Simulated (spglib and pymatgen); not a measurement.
Simulated powder pattern, Cu Kα1, λ = 1.54056 Å (kinematic, ideal powder, no thermal factors, no anomalous dispersion; the 14 strongest lines at most, above 1 %, up to 2θ = 90°):

```csv
2θ (°),I/Imax (%)
17.24,6.0
24.43,31
34.85,19
34.88,28
37.02,100
46.63,28
50.14,5.7
53.33,8.1
59.51,8.0
59.53,23
63.95,20
68.07,8.6
78.83,9.9
80.10,20
```

Question: Pick the candidate that matches the pattern.
A) TbB2Rh2C, I4/mmm (No. 139), a = b = 3.8132 Å, c = 10.3239 Å, α = β = γ = 90.00°
B) PrB2Rh2C, I4/mmm (No. 139), a = b = 3.8926 Å, c = 10.2796 Å, α = β = γ = 90.00°
C) SmB2Rh2C, I4/mmm (No. 139), a = b = 3.8527 Å, c = 10.2728 Å, α = β = γ = 90.00°
D) GdB2Rh2C, I4/mmm (No. 139), a = b = 3.8203 Å, c = 10.3708 Å, α = β = γ = 90.00°

Answer: B, PrB2Rh2C, I4/mmm (No. 139), a = b = 3.8926 Å, c = 10.2796 Å, α = β = γ = 90.00°

Other candidates: TbB2Rh2C, DFT-relaxed, Materials Project mp-12736; GdB2Rh2C, DFT-relaxed, Materials Project mp-19756; SmB2Rh2C, DFT-relaxed, Materials Project mp-567077.

Coordinates from mp-568924 of the Materials Project (computed, not measured). Worked out with spglib and pymatgen to 0.01 Å.
